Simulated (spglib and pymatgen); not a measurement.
Space group C2/m (No. 12); a = 11.6820 Å, b = 7.2475 Å, c = 8.5017 Å, α = 90.00°, β = 132.31°, γ = 90.00°

| atom | site | symmetry | x | y | z |
|---|---|---|---|---|---|
| Cr | 2a | 2/m | 0.0000 | 0.0000 | 0.0000 |
| Cr | 4i | m | 0.2697 | 0.0000 | 0.0097 |
| Cr | 4h | 2 | 0.5000 | 0.2297 | 0.5000 |
| Se | 4i | m | 0.0220 | 0.0000 | 0.3223 |
| Se | 4i | m | 0.0456 | 0.5000 | 0.3329 |
| Se | 8j | 1 | 0.2127 | 0.2411 | 0.1697 |

Task: Compute the powder pattern for Mo Kα radiation (λ = 0.71073 Å).

Result: Simulated powder pattern, Mo Kα, λ = 0.71073 Å (kinematic, ideal powder, no thermal factors, no anomalous dispersion; the 30 strongest lines at most, above 1 %, up to 2θ = 45°):

| 2θ (°) | d (Å) | I/Imax (%) | hkl |
|---|---|---|---|
| 6.98 | 5.840 | 24 | (-2 0 1) |
| 13.98 | 2.920 | 15 | (-4 0 2) |
| 14.64 | 2.790 | 47 | (201) |
| 14.71 | 2.776 | 36 | (220) |
| 14.82 | 2.755 | 100 | (-2 2 2) |
| 14.87 | 2.747 | 15 | (-2 0 3) |
| 18.94 | 2.160 | 22 | (400) |
| 19.04 | 2.148 | 25 | (-4 2 1) |
| 19.22 | 2.128 | 38 | (-4 2 3) |
| 19.30 | 2.120 | 15 | (-4 0 4) |
| 22.59 | 1.814 | 51 | (023) |
| 22.62 | 1.812 | 25 | (040) |
| 24.70 | 1.661 | 25 | (-6 2 2)+(-5 3 3) |
| 24.91 | 1.648 | 6.3 | (-6 2 4) |
| 25.01 | 1.641 | 12 | (-6 0 5) |
| 26.69 | 1.540 | 5.9 | (-4 4 2) |
| 27.05 | 1.520 | 16 | (241) |
| 27.18 | 1.512 | 6.2 | (-2 4 3) |
| 27.21 | 1.511 | 9.7 | (-2 0 5) |
| 28.17 | 1.460 | 11 | (-8 0 4) |
| 29.67 | 1.388 | 11 | (440)+(-5 3 5) |
| 29.91 | 1.377 | 7.5 | (-4 4 4) |
| 33.97 | 1.216 | 9.9 | (-6 4 5)+(710) |
| 35.42 | 1.168 | 6.3 | (224)+(-10 0 5) |
| 35.63 | 1.162 | 6.6 | (-2 6 2) |
| 35.67 | 1.160 | 7.7 | (-2 4 5)+(333) |
| 36.11 | 1.147 | 8.8 | (-8 2 1) |
| 36.43 | 1.137 | 9.9 | (-8 4 4)+(-9 3 5) |
| 36.71 | 1.128 | 9.9 | (-8 2 7) |
| 39.70 | 1.047 | 7.4 | (063) |

Structure: Materials Project mp-1104327, relaxed with DFT. (spglib and pymatgen; tolerance 0.01 Å.)
